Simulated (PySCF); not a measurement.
Gas-phase reaction: ZrCl4 + 4 Br2 = ZrBr4 + 4 BrCl

Computed with PySCF (xtb for GFN2) and rigid-rotor harmonic-oscillator thermochemistry at 1 bar. † marks an energy on the PBE0/def2-TZVP geometry and frequencies; other levels use their own. MP2 and CCSD(T) freeze the core. All species are closed-shell singlets. Zr: scalar-relativistic def2 core potential, no spin-orbit coupling. Br: all electrons, no relativistic terms. MP2 isn't extrapolated to the basis-set limit. CCSD(T) isn't extrapolated to the basis-set limit.

CCSD(T)/def2-SVP† gives ΔH°(298 K) = 180 kJ.

Question: What do GFN2-xTB, MP2/def2-SVP†, MP2/def2-TZVPP† give?

Answer: GFN2-xTB: 57 kJ; MP2/def2-SVP†: 172 kJ; MP2/def2-TZVPP†: 133 kJ. For scale, ΔH°(298 K) is 180 kJ at this level, 158 kJ at ωB97M-V/def2-TZVP†, and runs from 57 to 201 kJ over the 17 levels computed.
